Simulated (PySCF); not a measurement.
Gas-phase reaction: 2 GeHF3 + 4 HF → 2 GeH3 + 5 F2

Method: PySCF energies plus ideal-gas RRHO corrections (1 bar). † marks an energy on the PBE0/def2-TZVP geometry and frequencies. MP2 and CCSD(T) freeze the core. Open shells (unrestricted): GeH3 (multiplicity 2); the rest are closed-shell singlets. B3LYP is the form with VWN-RPA correlation. Ge: all electrons, no relativistic terms. GeHF3, GeH3: computed as isolated molecules; such fragments, hydroxides, amides, oligomers or adducts are transient or little studied in the gas. MP2 isn't extrapolated to the basis-set limit. CCSD(T) isn't extrapolated to the basis-set limit.

```
level                ΔH°(298 K), kJ
-------------------  --------------
B3LYP/def2-TZVP†                ___
BLYP/def2-TZVP†                3060
CCSD(T)/def2-SVP†               ___
CCSD(T)/def2-TZVPP†            3303
M06-2X/def2-TZVP†              3418
MP2/def2-SVP†                  3341
PBE/def2-TZVP†                 3078
PBE0/def2-SVP†                  ___
ωB97M-V/def2-TZVP†              ___
```

Question: What belongs in the gaps?

Answer: 
- B3LYP/def2-TZVP†, ΔH°(298 K), kJ: 3196
- CCSD(T)/def2-SVP†, ΔH°(298 K), kJ: 3160
- PBE0/def2-SVP†, ΔH°(298 K), kJ: 3120
- ωB97M-V/def2-TZVP†, ΔH°(298 K), kJ: 3253
